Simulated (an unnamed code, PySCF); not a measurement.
Breaking a bond: NaH, singlet.

- UHF/aug-cc-pVDZ (unnamed code)
- RHF/aug-cc-pVDZ (unnamed code)
- UKS-BLYP = unrestricted BLYP/aug-cc-pVDZ (unnamed code)
- RKS-BLYP = unnamed code with restricted BLYP/aug-cc-pVDZ
- UKS-PBE = unrestricted PBE/aug-cc-pVDZ run with the unnamed code
- RKS-PBE = restricted PBE/aug-cc-pVDZ run with the unnamed code
- UKS-B3LYP/6-31G* = unrestricted B3LYP/6-31G*, spherical d in PySCF
- RKS-B3LYP/6-31G* = restricted B3LYP/6-31G*, spherical d in PySCF
- UKS-B3LYP/6-311+G** = unrestricted B3LYP/6-311+G**, spherical d run with PySCF
- RKS-B3LYP/6-311+G** = restricted B3LYP/6-311+G**, spherical d (PySCF 2.14.0)
- UKS-BP86/6-31G* = PySCF with unrestricted BP86/6-31G*, spherical d
- RKS-BP86/6-31G* = restricted BP86/6-31G*, spherical d run with PySCF

Scanned distances (Å): 1.42, 1.51, 1.61, 1.70, 1.76, 1.83, 1.89, 1.92, 1.98, 2.04, 2.20, 2.36, 2.59, 2.85, 3.10, 3.48, 3.75, 4.16, 4.61, 5.15, 5.68, 6.62, 7.65.

Q: Where does the unrestricted solution first break spin symmetry (<S²> of 0.01 or more)?

A: UHF: between 2.20 and 2.36 Å; UKS-BLYP: between 2.85 and 3.10 Å; UKS-PBE: between 2.85 and 3.10 Å; UKS-B3LYP/6-31G*: between 2.59 and 2.85 Å; UKS-B3LYP/6-311+G**: between 2.59 and 2.85 Å; UKS-BP86/6-31G*: between 2.85 and 3.10 Å.

```json
[
 {"R / Å": "1.42", "<S²> UHF": "0.00", "E(RHF) − E(UHF) / kcal/mol": "0.0", "<S²> UKS-BLYP": "0.00", "E(RKS-BLYP) − E(UKS-BLYP) / kcal/mol": "0.0", "<S²> UKS-PBE": "0.00", "E(RKS-PBE) − E(UKS-PBE) / kcal/mol": "0.0", "<S²> UKS-B3LYP/6-31G*": "0.00", "E(RKS-B3LYP/6-31G*) − E(UKS-B3LYP/6-31G*) / kcal/mol": "0.0", "<S²> UKS-B3LYP/6-311+G**": "0.00", "E(RKS-B3LYP/6-311+G**) − E(UKS-B3LYP/6-311+G**) / kcal/mol": "0.0", "<S²> UKS-BP86/6-31G*": "0.00", "E(RKS-BP86/6-31G*) − E(UKS-BP86/6-31G*) / kcal/mol": "0.0"},
 {"R / Å": "1.51", "<S²> UHF": "0.00", "E(RHF) − E(UHF) / kcal/mol": "0.0", "<S²> UKS-BLYP": "0.00", "E(RKS-BLYP) − E(UKS-BLYP) / kcal/mol": "0.0", "<S²> UKS-PBE": "0.00", "E(RKS-PBE) − E(UKS-PBE) / kcal/mol": "0.0", "<S²> UKS-B3LYP/6-31G*": "0.00", "E(RKS-B3LYP/6-31G*) − E(UKS-B3LYP/6-31G*) / kcal/mol": "0.0", "<S²> UKS-B3LYP/6-311+G**": "0.00", "E(RKS-B3LYP/6-311+G**) − E(UKS-B3LYP/6-311+G**) / kcal/mol": "0.0", "<S²> UKS-BP86/6-31G*": "0.00", "E(RKS-BP86/6-31G*) − E(UKS-BP86/6-31G*) / kcal/mol": "0.0"},
 {"R / Å": "1.61", "<S²> UHF": "0.00", "E(RHF) − E(UHF) / kcal/mol": "0.0", "<S²> UKS-BLYP": "0.00", "E(RKS-BLYP) − E(UKS-BLYP) / kcal/mol": "0.0", "<S²> UKS-PBE": "0.00", "E(RKS-PBE) − E(UKS-PBE) / kcal/mol": "0.0", "<S²> UKS-B3LYP/6-31G*": "0.00", "E(RKS-B3LYP/6-31G*) − E(UKS-B3LYP/6-31G*) / kcal/mol": "0.0", "<S²> UKS-B3LYP/6-311+G**": "0.00", "E(RKS-B3LYP/6-311+G**) − E(UKS-B3LYP/6-311+G**) / kcal/mol": "0.0", "<S²> UKS-BP86/6-31G*": "0.00", "E(RKS-BP86/6-31G*) − E(UKS-BP86/6-31G*) / kcal/mol": "0.0"},
 {"R / Å": "1.70", "<S²> UHF": "0.00", "E(RHF) − E(UHF) / kcal/mol": "0.0", "<S²> UKS-BLYP": "0.00", "E(RKS-BLYP) − E(UKS-BLYP) / kcal/mol": "0.0", "<S²> UKS-PBE": "0.00", "E(RKS-PBE) − E(UKS-PBE) / kcal/mol": "0.0", "<S²> UKS-B3LYP/6-31G*": "0.00", "E(RKS-B3LYP/6-31G*) − E(UKS-B3LYP/6-31G*) / kcal/mol": "0.0", "<S²> UKS-B3LYP/6-311+G**": "0.00", "E(RKS-B3LYP/6-311+G**) − E(UKS-B3LYP/6-311+G**) / kcal/mol": "0.0", "<S²> UKS-BP86/6-31G*": "0.00", "E(RKS-BP86/6-31G*) − E(UKS-BP86/6-31G*) / kcal/mol": "0.0"},
 {"R / Å": "1.76", "<S²> UHF": "0.00", "E(RHF) − E(UHF) / kcal/mol": "0.0", "<S²> UKS-BLYP": "0.00", "E(RKS-BLYP) − E(UKS-BLYP) / kcal/mol": "0.0", "<S²> UKS-PBE": "0.00", "E(RKS-PBE) − E(UKS-PBE) / kcal/mol": "0.0", "<S²> UKS-B3LYP/6-31G*": "0.00", "E(RKS-B3LYP/6-31G*) − E(UKS-B3LYP/6-31G*) / kcal/mol": "0.0", "<S²> UKS-B3LYP/6-311+G**": "0.00", "E(RKS-B3LYP/6-311+G**) − E(UKS-B3LYP/6-311+G**) / kcal/mol": "0.0", "<S²> UKS-BP86/6-31G*": "0.00", "E(RKS-BP86/6-31G*) − E(UKS-BP86/6-31G*) / kcal/mol": "0.0"},
 {"R / Å": "1.83", "<S²> UHF": "0.00", "E(RHF) − E(UHF) / kcal/mol": "0.0", "<S²> UKS-BLYP": "0.00", "E(RKS-BLYP) − E(UKS-BLYP) / kcal/mol": "0.0", "<S²> UKS-PBE": "0.00", "E(RKS-PBE) − E(UKS-PBE) / kcal/mol": "0.0", "<S²> UKS-B3LYP/6-31G*": "0.00", "E(RKS-B3LYP/6-31G*) − E(UKS-B3LYP/6-31G*) / kcal/mol": "0.0", "<S²> UKS-B3LYP/6-311+G**": "0.00", "E(RKS-B3LYP/6-311+G**) − E(UKS-B3LYP/6-311+G**) / kcal/mol": "0.0", "<S²> UKS-BP86/6-31G*": "0.00", "E(RKS-BP86/6-31G*) − E(UKS-BP86/6-31G*) / kcal/mol": "0.0"},
 {"R / Å": "1.89", "<S²> UHF": "0.00", "E(RHF) − E(UHF) / kcal/mol": "0.0", "<S²> UKS-BLYP": "0.00", "E(RKS-BLYP) − E(UKS-BLYP) / kcal/mol": "0.0", "<S²> UKS-PBE": "0.00", "E(RKS-PBE) − E(UKS-PBE) / kcal/mol": "0.0", "<S²> UKS-B3LYP/6-31G*": "0.00", "E(RKS-B3LYP/6-31G*) − E(UKS-B3LYP/6-31G*) / kcal/mol": "0.0", "<S²> UKS-B3LYP/6-311+G**": "0.00", "E(RKS-B3LYP/6-311+G**) − E(UKS-B3LYP/6-311+G**) / kcal/mol": "0.0", "<S²> UKS-BP86/6-31G*": "0.00", "E(RKS-BP86/6-31G*) − E(UKS-BP86/6-31G*) / kcal/mol": "0.0"},
 {"R / Å": "1.92", "<S²> UHF": "0.00", "E(RHF) − E(UHF) / kcal/mol": "0.0", "<S²> UKS-BLYP": "0.00", "E(RKS-BLYP) − E(UKS-BLYP) / kcal/mol": "0.0", "<S²> UKS-PBE": "0.00", "E(RKS-PBE) − E(UKS-PBE) / kcal/mol": "0.0", "<S²> UKS-B3LYP/6-31G*": "0.00", "E(RKS-B3LYP/6-31G*) − E(UKS-B3LYP/6-31G*) / kcal/mol": "0.0", "<S²> UKS-B3LYP/6-311+G**": "0.00", "E(RKS-B3LYP/6-311+G**) − E(UKS-B3LYP/6-311+G**) / kcal/mol": "0.0", "<S²> UKS-BP86/6-31G*": "0.00", "E(RKS-BP86/6-31G*) − E(UKS-BP86/6-31G*) / kcal/mol": "0.0"},
 {"R / Å": "1.98", "<S²> UHF": "0.00", "E(RHF) − E(UHF) / kcal/mol": "0.0", "<S²> UKS-BLYP": "0.00", "E(RKS-BLYP) − E(UKS-BLYP) / kcal/mol": "0.0", "<S²> UKS-PBE": "0.00", "E(RKS-PBE) − E(UKS-PBE) / kcal/mol": "0.0", "<S²> UKS-B3LYP/6-31G*": "0.00", "E(RKS-B3LYP/6-31G*) − E(UKS-B3LYP/6-31G*) / kcal/mol": "0.0", "<S²> UKS-B3LYP/6-311+G**": "0.00", "E(RKS-B3LYP/6-311+G**) − E(UKS-B3LYP/6-311+G**) / kcal/mol": "0.0", "<S²> UKS-BP86/6-31G*": "0.00", "E(RKS-BP86/6-31G*) − E(UKS-BP86/6-31G*) / kcal/mol": "0.0"},
 {"R / Å": "2.04", "<S²> UHF": "0.00", "E(RHF) − E(UHF) / kcal/mol": "0.0", "<S²> UKS-BLYP": "0.00", "E(RKS-BLYP) − E(UKS-BLYP) / kcal/mol": "0.0", "<S²> UKS-PBE": "0.00", "E(RKS-PBE) − E(UKS-PBE) / kcal/mol": "0.0", "<S²> UKS-B3LYP/6-31G*": "0.00", "E(RKS-B3LYP/6-31G*) − E(UKS-B3LYP/6-31G*) / kcal/mol": "0.0", "<S²> UKS-B3LYP/6-311+G**": "0.00", "E(RKS-B3LYP/6-311+G**) − E(UKS-B3LYP/6-311+G**) / kcal/mol": "0.0", "<S²> UKS-BP86/6-31G*": "0.00", "E(RKS-BP86/6-31G*) − E(UKS-BP86/6-31G*) / kcal/mol": "0.0"},
 {"R / Å": "2.20", "<S²> UHF": "0.00", "E(RHF) − E(UHF) / kcal/mol": "0.0", "<S²> UKS-BLYP": "0.00", "E(RKS-BLYP) − E(UKS-BLYP) / kcal/mol": "0.0", "<S²> UKS-PBE": "0.00", "E(RKS-PBE) − E(UKS-PBE) / kcal/mol": "0.0", "<S²> UKS-B3LYP/6-31G*": "0.00", "E(RKS-B3LYP/6-31G*) − E(UKS-B3LYP/6-31G*) / kcal/mol": "0.0", "<S²> UKS-B3LYP/6-311+G**": "0.00", "E(RKS-B3LYP/6-311+G**) − E(UKS-B3LYP/6-311+G**) / kcal/mol": "0.0", "<S²> UKS-BP86/6-31G*": "0.00", "E(RKS-BP86/6-31G*) − E(UKS-BP86/6-31G*) / kcal/mol": "0.0"},
 {"R / Å": "2.36", "<S²> UHF": "0.15", "E(RHF) − E(UHF) / kcal/mol": "0.2", "<S²> UKS-BLYP": "0.00", "E(RKS-BLYP) − E(UKS-BLYP) / kcal/mol": "0.0", "<S²> UKS-PBE": "0.00", "E(RKS-PBE) − E(UKS-PBE) / kcal/mol": "0.0", "<S²> UKS-B3LYP/6-31G*": "0.00", "E(RKS-B3LYP/6-31G*) − E(UKS-B3LYP/6-31G*) / kcal/mol": "0.0", "<S²> UKS-B3LYP/6-311+G**": "0.00", "E(RKS-B3LYP/6-311+G**) − E(UKS-B3LYP/6-311+G**) / kcal/mol": "0.0", "<S²> UKS-BP86/6-31G*": "0.00", "E(RKS-BP86/6-31G*) − E(UKS-BP86/6-31G*) / kcal/mol": "0.0"},
 {"R / Å": "2.59", "<S²> UHF": "0.48", "E(RHF) − E(UHF) / kcal/mol": "2.2", "<S²> UKS-BLYP": "0.00", "E(RKS-BLYP) − E(UKS-BLYP) / kcal/mol": "0.0", "<S²> UKS-PBE": "0.00", "E(RKS-PBE) − E(UKS-PBE) / kcal/mol": "0.0", "<S²> UKS-B3LYP/6-31G*": "0.00", "E(RKS-B3LYP/6-31G*) − E(UKS-B3LYP/6-31G*) / kcal/mol": "0.0", "<S²> UKS-B3LYP/6-311+G**": "0.00", "E(RKS-B3LYP/6-311+G**) − E(UKS-B3LYP/6-311+G**) / kcal/mol": "0.0", "<S²> UKS-BP86/6-31G*": "0.00", "E(RKS-BP86/6-31G*) − E(UKS-BP86/6-31G*) / kcal/mol": "0.0"},
 {"R / Å": "2.85", "<S²> UHF": "0.70", "E(RHF) − E(UHF) / kcal/mol": "6.5", "<S²> UKS-BLYP": "0.00", "E(RKS-BLYP) − E(UKS-BLYP) / kcal/mol": "0.0", "<S²> UKS-PBE": "0.00", "E(RKS-PBE) − E(UKS-PBE) / kcal/mol": "0.0", "<S²> UKS-B3LYP/6-31G*": "0.12", "E(RKS-B3LYP/6-31G*) − E(UKS-B3LYP/6-31G*) / kcal/mol": "0.1", "<S²> UKS-B3LYP/6-311+G**": "0.09", "E(RKS-B3LYP/6-311+G**) − E(UKS-B3LYP/6-311+G**) / kcal/mol": "0.1", "<S²> UKS-BP86/6-31G*": "0.00", "E(RKS-BP86/6-31G*) − E(UKS-BP86/6-31G*) / kcal/mol": "0.0"},
 {"R / Å": "3.10", "<S²> UHF": "0.82", "E(RHF) − E(UHF) / kcal/mol": "11.7", "<S²> UKS-BLYP": "0.19", "E(RKS-BLYP) − E(UKS-BLYP) / kcal/mol": "0.3", "<S²> UKS-PBE": "0.19", "E(RKS-PBE) − E(UKS-PBE) / kcal/mol": "0.3", "<S²> UKS-B3LYP/6-31G*": "0.33", "E(RKS-B3LYP/6-31G*) − E(UKS-B3LYP/6-31G*) / kcal/mol": "1.2", "<S²> UKS-B3LYP/6-311+G**": "0.30", "E(RKS-B3LYP/6-311+G**) − E(UKS-B3LYP/6-311+G**) / kcal/mol": "0.9", "<S²> UKS-BP86/6-31G*": "0.17", "E(RKS-BP86/6-31G*) − E(UKS-BP86/6-31G*) / kcal/mol": "0.3"},
 {"R / Å": "3.48", "<S²> UHF": "0.91", "E(RHF) − E(UHF) / kcal/mol": "20.2", "<S²> UKS-BLYP": "0.41", "E(RKS-BLYP) − E(UKS-BLYP) / kcal/mol": "1.7", "<S²> UKS-PBE": "0.43", "E(RKS-PBE) − E(UKS-PBE) / kcal/mol": "1.8", "<S²> UKS-B3LYP/6-31G*": "0.55", "E(RKS-B3LYP/6-31G*) − E(UKS-B3LYP/6-31G*) / kcal/mol": "4.1", "<S²> UKS-B3LYP/6-311+G**": "0.51", "E(RKS-B3LYP/6-311+G**) − E(UKS-B3LYP/6-311+G**) / kcal/mol": "3.4", "<S²> UKS-BP86/6-31G*": "0.42", "E(RKS-BP86/6-31G*) − E(UKS-BP86/6-31G*) / kcal/mol": "1.8"},
 {"R / Å": "3.75", "<S²> UHF": "0.95", "E(RHF) − E(UHF) / kcal/mol": "26.1", "<S²> UKS-BLYP": "0.52", "E(RKS-BLYP) − E(UKS-BLYP) / kcal/mol": "3.0", "<S²> UKS-PBE": "0.55", "E(RKS-PBE) − E(UKS-PBE) / kcal/mol": "3.3", "<S²> UKS-B3LYP/6-31G*": "0.66", "E(RKS-B3LYP/6-31G*) − E(UKS-B3LYP/6-31G*) / kcal/mol": "6.6", "<S²> UKS-B3LYP/6-311+G**": "0.61", "E(RKS-B3LYP/6-311+G**) − E(UKS-B3LYP/6-311+G**) / kcal/mol": "5.5", "<S²> UKS-BP86/6-31G*": "0.55", "E(RKS-BP86/6-31G*) − E(UKS-BP86/6-31G*) / kcal/mol": "3.4"},
 {"R / Å": "4.16", "<S²> UHF": "0.98", "E(RHF) − E(UHF) / kcal/mol": "34.4", "<S²> UKS-BLYP": "0.63", "E(RKS-BLYP) − E(UKS-BLYP) / kcal/mol": "5.0", "<S²> UKS-PBE": "0.68", "E(RKS-PBE) − E(UKS-PBE) / kcal/mol": "5.7", "<S²> UKS-B3LYP/6-31G*": "0.78", "E(RKS-B3LYP/6-31G*) − E(UKS-B3LYP/6-31G*) / kcal/mol": "10.6", "<S²> UKS-B3LYP/6-311+G**": "0.72", "E(RKS-B3LYP/6-311+G**) − E(UKS-B3LYP/6-311+G**) / kcal/mol": "8.7", "<S²> UKS-BP86/6-31G*": "0.68", "E(RKS-BP86/6-31G*) − E(UKS-BP86/6-31G*) / kcal/mol": "6.0"},
 {"R / Å": "4.61", "<S²> UHF": "0.99", "E(RHF) − E(UHF) / kcal/mol": "42.2", "<S²> UKS-BLYP": "0.71", "E(RKS-BLYP) − E(UKS-BLYP) / kcal/mol": "7.0", "<S²> UKS-PBE": "0.78", "E(RKS-PBE) − E(UKS-PBE) / kcal/mol": "8.1", "<S²> UKS-B3LYP/6-31G*": "0.86", "E(RKS-B3LYP/6-31G*) − E(UKS-B3LYP/6-31G*) / kcal/mol": "14.6", "<S²> UKS-B3LYP/6-311+G**": "0.80", "E(RKS-B3LYP/6-311+G**) − E(UKS-B3LYP/6-311+G**) / kcal/mol": "11.9", "<S²> UKS-BP86/6-31G*": "0.78", "E(RKS-BP86/6-31G*) − E(UKS-BP86/6-31G*) / kcal/mol": "8.7"},
 {"R / Å": "5.15", "<S²> UHF": "1.00", "E(RHF) − E(UHF) / kcal/mol": "49.9", "<S²> UKS-BLYP": "0.77", "E(RKS-BLYP) − E(UKS-BLYP) / kcal/mol": "8.8", "<S²> UKS-PBE": "0.86", "E(RKS-PBE) − E(UKS-PBE) / kcal/mol": "10.5", "<S²> UKS-B3LYP/6-31G*": "0.93", "E(RKS-B3LYP/6-31G*) − E(UKS-B3LYP/6-31G*) / kcal/mol": "18.7", "<S²> UKS-B3LYP/6-311+G**": "0.87", "E(RKS-B3LYP/6-311+G**) − E(UKS-B3LYP/6-311+G**) / kcal/mol": "15.1", "<S²> UKS-BP86/6-31G*": "0.86", "E(RKS-BP86/6-31G*) − E(UKS-BP86/6-31G*) / kcal/mol": "11.5"},
 {"R / Å": "5.68", "<S²> UHF": "1.00", "E(RHF) − E(UHF) / kcal/mol": "56.0", "<S²> UKS-BLYP": "0.81", "E(RKS-BLYP) − E(UKS-BLYP) / kcal/mol": "10.1", "<S²> UKS-PBE": "1.00", "E(RKS-PBE) − E(UKS-PBE) / kcal/mol": "12.8", "<S²> UKS-B3LYP/6-31G*": "0.99", "E(RKS-B3LYP/6-31G*) − E(UKS-B3LYP/6-31G*) / kcal/mol": "22.1", "<S²> UKS-B3LYP/6-311+G**": "0.91", "E(RKS-B3LYP/6-311+G**) − E(UKS-B3LYP/6-311+G**) / kcal/mol": "17.5", "<S²> UKS-BP86/6-31G*": "0.90", "E(RKS-BP86/6-31G*) − E(UKS-BP86/6-31G*) / kcal/mol": "13.6"},
 {"R / Å": "6.62", "<S²> UHF": "1.00", "E(RHF) − E(UHF) / kcal/mol": "64.1", "<S²> UKS-BLYP": "0.84", "E(RKS-BLYP) − E(UKS-BLYP) / kcal/mol": "11.6", "<S²> UKS-PBE": "1.00", "E(RKS-PBE) − E(UKS-PBE) / kcal/mol": "15.4", "<S²> UKS-B3LYP/6-31G*": "1.00", "E(RKS-B3LYP/6-31G*) − E(UKS-B3LYP/6-31G*) / kcal/mol": "26.3", "<S²> UKS-B3LYP/6-311+G**": "1.00", "E(RKS-B3LYP/6-311+G**) − E(UKS-B3LYP/6-311+G**) / kcal/mol": "20.6", "<S²> UKS-BP86/6-31G*": "1.00", "E(RKS-BP86/6-31G*) − E(UKS-BP86/6-31G*) / kcal/mol": "16.1"},
 {"R / Å": "7.65", "<S²> UHF": "1.00", "E(RHF) − E(UHF) / kcal/mol": "70.0", "<S²> UKS-BLYP": "0.86", "E(RKS-BLYP) − E(UKS-BLYP) / kcal/mol": "12.5", "<S²> UKS-PBE": "1.00", "E(RKS-PBE) − E(UKS-PBE) / kcal/mol": "16.9", "<S²> UKS-B3LYP/6-31G*": "1.00", "E(RKS-B3LYP/6-31G*) − E(UKS-B3LYP/6-31G*) / kcal/mol": "28.6", "<S²> UKS-B3LYP/6-311+G**": "1.00", "E(RKS-B3LYP/6-311+G**) − E(UKS-B3LYP/6-311+G**) / kcal/mol": "22.9", "<S²> UKS-BP86/6-31G*": "1.00", "E(RKS-BP86/6-31G*) − E(UKS-BP86/6-31G*) / kcal/mol": "17.5"}
]
```
